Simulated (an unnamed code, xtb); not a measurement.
Bond length: GFN2-xTB against PBE0 for 16 species with C–H bonds (Å; each level at its own relaxed geometries; xtb for GFN2-xTB; the unnamed code for the rest; where no basis is named, def2-TZVP; DFT functionals carry a dispersion term only where D3 is named).

```tsv
species	quantity	GFN2-xTB	PBE	PBE0	GFN2-xTB − PBE0
C3H5Al (SMILES [AlH2][C]1=CC1), singlet	mean C–H bond	1.077	1.093	1.086	-0.009
Ge(Me)4 (SMILES [CH3][Ge]([CH3])([CH3])[CH3]), singlet	mean C–H bond	1.086	1.099	1.092	-0.006
[Ga(Me)2(NH3)]+, singlet	mean C–H bond	1.093	1.099	1.092	+0.001
Al(Me)3(NH3), singlet	mean C–H bond	1.095	1.103	1.096	-0.001
C2H8GaN (SMILES C[N](C)[GaH2]), singlet	mean C–H bond	1.097	1.105	1.097	-0.001
B(Me)3 (SMILES CB(C)C), singlet	mean C–H bond	1.089	1.103	1.096	-0.007
C2H2F2Si (SMILES FC1=C[Si@@H]1F), singlet	mean C–H bond	1.075	1.090	1.083	-0.008
C2H6Cl2Si (SMILES ClC[SiH2]CCl), singlet	mean C–H bond	1.087	1.098	1.090	-0.003
CH9NSi2 (SMILES N[SiH2]C[SiH3]), singlet	mean C–H bond	1.090	1.103	1.096	-0.006
C2H8Ge2 (SMILES C=[CH][GeH2][GeH3]), singlet	mean C–H bond	1.081	1.094	1.087	-0.006
C2H4Ge (SMILES C#[C][GeH3]), singlet	mean C–H bond	1.053	1.072	1.066	-0.013
C2H4OSi2, bonds 1 C–C, 2 C–H, 2 C–Si, 2 H–Si, 2 O–Si (Cs), singlet	mean C–H bond	1.084	1.098	1.090	-0.006
CH6Cl2Si2 (SMILES [SiH3][C@H](Cl)[SiH2]Cl), singlet	mean C–H bond	1.091	1.100	1.093	-0.002
C2H5NSi (SMILES C[SiH2]C#N), singlet	mean C–H bond	1.087	1.099	1.092	-0.005
C2H5ClSi (SMILES C=C([SiH3])Cl), singlet	mean C–H bond	1.077	1.092	1.085	-0.007
CH7FSi2, F[SiH2]C[SiH3] (Cs), singlet	mean C–H bond	1.091	1.103	1.096	-0.004
```

Over these rows GFN2-xTB lies above PBE0 in 1 and below it in 15. Mean signed difference -0.005 Å (median -0.006), mean absolute 0.005 Å. Range: -0.013 (C2H4Ge (SMILES C#[C][GeH3]), singlet) to +0.001 ([Ga(Me)2(NH3)]+, singlet); nearest: [Ga(Me)2(NH3)]+, singlet; Al(Me)3(NH3), singlet; C2H8GaN (SMILES C[N](C)[GaH2]), singlet.

PBE0 is itself an approximate functional, so these are differences between two approximations. How the rows were picked: each rests on the lowest structure that PBE0 found for a species, here main-group singlets alone whose bonds of this kind lie within 0.06 Å of each other, and only if it has the bonds drawn (isomer and cluster sets apart). 102 such values of this class stand on points that pass the checks (modes over 15 cm⁻¹, clear bonding, no singlet with degenerate open orbitals and, where defined, T1 under 0.022 for singlets or 0.03 for open shells and <S²> within 0.1 of the pure value); species with a large T1 in CCSD(T) are not taken. For 73 of them GFN2-xTB reaches like points (same bonds, angles within 12°, torsions within 30°, angle sums at three-coordinate atoms within 8°) that pass too; the other 29 are left out, so the spread may be understated. These 16, one a species, are a random draw from those not tabulated elsewhere. Differences are taken before rounding.

C3H5Al (SMILES [AlH2][C]1=CC1), singlet: The multiplicity was held at 1; other spin states were not compared, and one may lie lower.
